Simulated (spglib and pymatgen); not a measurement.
Film: Ca(BeGe)2, P4/nmm, origin choice 1 (No. 129), a = b = 4.0296 Å, c = 9.8866 Å, α = β = γ = 90.00°.

Substrate: TiO2, P4₂/mnm (No. 136), a = b = 4.5998 Å, c = 2.9592 Å, α = β = γ = 90.00°; face (100).

### Question
Find a small coincidence cell for low-index faces of Ca(BeGe)2 on TiO2 (100), and its misfit.

### Answer
One answer among several that fit: lattice matching after Zur and McGill, cells up to 250 Å², about 3 % in length and 1 % in angle, strain as put on the film; geometry alone, chemistry at the interface ignored.

```tsv
film face	film meshes	substrate meshes	area (Å²)	side 1 (Å)	side 2 (Å)	angle (°)	strain 1 (%)	strain 2 (%)
(001)	5	6	81.7	8.88	9.20	90.0	-1.5	+2.1
(100)	none	–	–	–	–	–	–	–
(110)	none	–	–	–	–	–	–	–
(101)	none	–	–	–	–	–	–	–
```

TiO2: Structure: Materials Project mp-2657, relaxed with DFT.

The structure is the DFT-relaxed one (GGA, GGA+U or r2SCAN) of Materials Project entry mp-31209. Analysis: spglib and pymatgen, 0.01 Å.
